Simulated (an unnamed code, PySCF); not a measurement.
Reaction (SMILES): C=CC[OH2+] -> CC(C)=[OH+]
Geometries: B3LYP-D3(BJ)/def2-TZVP minima from the unnamed code, one conformer each, not searched for the lowest.

Property: isomerisation energy (enthalpy at 298 K, with B3LYP-D3(BJ) rigid-rotor harmonic-oscillator terms from PySCF), in eV. Correlated levels leave the core frozen unless marked. Spin-orbit coupling is left out. No relativistic terms. CBS marks a two-point X^-3 extrapolation of the correlation energy; Hartree-Fock from the larger set. The bracket is a focal-point correction in the basis named.

| level | program | isomerisation energy (eV) |
|---|---|---|
| PBE0/6-31G* | unnamed code | -1.61 |
| PBE0/def2-TZVP | unnamed code | ___ |
| r2SCANh/def2-TZVPD | unnamed code | ___ |
| LC-wPBE-D3(BJ)/def2-TZVPD | unnamed code + dftd3 | -1.57 |
| LC-wPBE-D4/def2-TZVPD | unnamed code + dftd4 | -1.58 |
| RI-MP2/CBS(cc-pVTZ,cc-pVQZ)+[CCSD(T)-MP2]/cc-pVTZ | unnamed code | -1.27 |

Question: Fill in the missing entries.

Answer: 
- PBE0/def2-TZVP, isomerisation energy (eV): -1.49
- r2SCANh/def2-TZVPD, isomerisation energy (eV): -1.50
